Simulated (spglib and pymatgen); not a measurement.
Nd₄(GeS₄)₃ in R3c

Space group R3c, hexagonal axes (No. 161); a = b = 19.4263 Å, c = 7.9949 Å, α = β = 90.00°, γ = 120.00°

```csv
atom,site,symmetry,x,y,z
Nd,18b,1,0.4334,0.1051,0.0413
Nd,6a,3.,0.0000,0.0000,0.4976
Ge,18b,1,0.1993,0.0127,0.1567
S,18b,1,0.0871,0.2014,0.0003
S,18b,1,0.0635,0.3932,0.0226
S,18b,1,0.1238,0.0628,0.2474
S,18b,1,0.2263,0.3790,0.1607
```

How many optical modes are there at Γ, of which symmetry, and which show in IR and Raman spectra?

Point group 3m, 38 atoms in the primitive cell, 114 modes. Γ = 19A1 + 19A2 + 38E. Acoustic: A1 + E. IR active: 18A1 + 37E. Raman active: 18A1 + 37E. Silent: 19A2. (Labels as in phonopy's character tables, standard setting.)

Structure: Materials Project mp-560086, relaxed with DFT. Worked out with spglib and pymatgen to 0.01 Å.
